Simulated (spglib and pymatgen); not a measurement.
```
CELL_PARAMETERS angstrom
      8.93239     0.00000     0.00000
     -4.46620     7.73568     0.00000
      0.00000     0.00000     4.03611
ATOMIC_POSITIONS crystal
  Ho 0.66667 0.33333 0.50000
  Ho 0.33333 0.66667 0.50000
  Ho 0.00000 0.00000 0.00000
  Al 0.00000 0.50000 0.00000
  Al 0.50000 0.00000 0.00000
  Al 0.50000 0.50000 0.00000
  Al 0.00000 0.70267 0.50000
  Al 0.00000 0.29733 0.50000
  Al 0.29733 0.00000 0.50000
  Al 0.70267 0.00000 0.50000
  Al 0.29733 0.29733 0.50000
  Al 0.70267 0.70267 0.50000
  Ni 0.36201 0.18101 0.00000
  Ni 0.63799 0.81899 0.00000
  Ni 0.18101 0.36201 0.00000
  Ni 0.81899 0.63799 0.00000
  Ni 0.81899 0.18101 0.00000
  Ni 0.18101 0.81899 0.00000
```

Q: Compute the reciprocal basis b1, b2, b3 (a_i·b_j = 2π δ_ij).

A: rows in 1/Å:
```
0.7034  0.4061  0.0000
0.0000  0.8122  0.0000
0.0000  0.0000  1.5567
```

Zone volume 0.8894 Å⁻³.

Q: Reduce the Γ-centred 3×3×6 Monkhorst–Pack mesh by symmetry and time reversal: how many points are left?

A: 12 of 54.

Structure: Materials Project mp-1212127, relaxed with DFT. (spglib and pymatgen; tolerance 0.01 Å.)
